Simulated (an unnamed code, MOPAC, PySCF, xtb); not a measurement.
Complex: H2O (SMILES O) (first 3 atoms) with C3H8O (SMILES CC(C)O); geometry from B3LYP-D3(BJ)/def2-TZVP, rigid monomers moved along the line of their centres of mass till H3···O7 is 3.35 Å.
(charge 0, multiplicity 1):
```csv
atom,x (Å),y (Å),z (Å)
O,-0.5100,-0.2500,0.8198
H,-0.8964,0.4894,0.3410
H,-0.8404,-0.1695,1.7318
C,1.3739,-1.0940,5.3963
C,0.4657,0.0783,5.7346
C,1.0363,1.4113,5.2906
O,-0.8133,-0.0583,5.0764
H,2.3363,-0.9907,5.9014
H,1.5462,-1.1410,4.3198
H,0.9308,-2.0400,5.7184
H,0.2887,0.1048,6.8166
H,0.3443,2.2205,5.5258
H,1.2156,1.4040,4.2142
H,1.9819,1.6051,5.7987
H,-1.2019,-0.9031,5.3303
```

Interaction energies are E(AB) − E(A) − E(B) at the monomers' geometry in the complex; basis-set methods are counterpoise corrected. Rows marked so take none.

Frozen-core correlation. Rows in 6-31G* carry no dispersion term and start afresh at each structure (6-31G* with six Cartesian d functions). MP2/6-31G* freezes PySCF's default core. The state reached by PM6 isn't checked.

Run with the unnamed code (Gaussian basis) for Hartree–Fock, density functionals and correlated methods; MOPAC for PM6 (differences of heats of formation); PySCF for 6-31G* rows, the dispersion terms; xtb for the GFN methods. Values without a source in brackets are computed.

```tsv
level	interaction energy (kcal/mol)
PM6	-1.42
GFN1-xTB	-1.30
HF/aug-cc-pVDZ	-1.57
r2SCAN-D4/def2-TZVPPD	-1.79
B3LYP-D3(BJ)/def2-TZVPPD	-1.76
PBE0-D4/def2-TZVPPD	-1.82
wB97X-V/def2-TZVPPD	-1.83
MP2/6-31G* (no counterpoise)	-2.22
SCS-MP2/aug-cc-pVDZ	(withheld)
```

**Question.** Some entries are withheld; supply them.

**Answer.** 
- SCS-MP2/aug-cc-pVDZ, interaction energy (kcal/mol): -1.67

The unnamed code is a first-principles code.
